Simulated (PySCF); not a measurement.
Level of theory: ωB97X-D3(BJ)/def2-TZVP // PBE0-D3(BJ)/def2-TZVP in PySCF. Isolated molecules, 0 K electronic values unless said otherwise. One relaxed conformer stands for a flexible species; it need not be the lowest. Excitations are Tamm–Dancoff values on a coarser integration grid. The basis has no diffuse functions, so Rydberg states are missing or too high.

Reference species (SMILES): `C=[SiH]Br` (neutral, multiplicity 1).

```
Item                                           Result
-------------------------------------------  --------
T1 excitation (TDA)                           3.04 eV
HOMO–LUMO gap                                 9.72 eV
HOMO                                         -8.92 eV
brightest of the four lowest singlets (TDA)   5.55 eV
```

Changed species: `C=[SiH][S@@](C)=O` (C–Si–S–O torsion 10°) (X = methylsulfinyl; the reference has X = bromo).

Problem. Give the shifts of the T1 excitation (TDA), HOMO–LUMO gap, HOMO and brightest of the four lowest singlets (TDA).

Solution. the T1 excitation (TDA) falls by 0.28 eV, to 2.76 eV; the HOMO–LUMO gap drops by 0.46 eV, to 9.26 eV; the HOMO is nearly the same; the brightest of the four lowest singlets (TDA) decreases by 0.11 eV, to 5.44 eV.
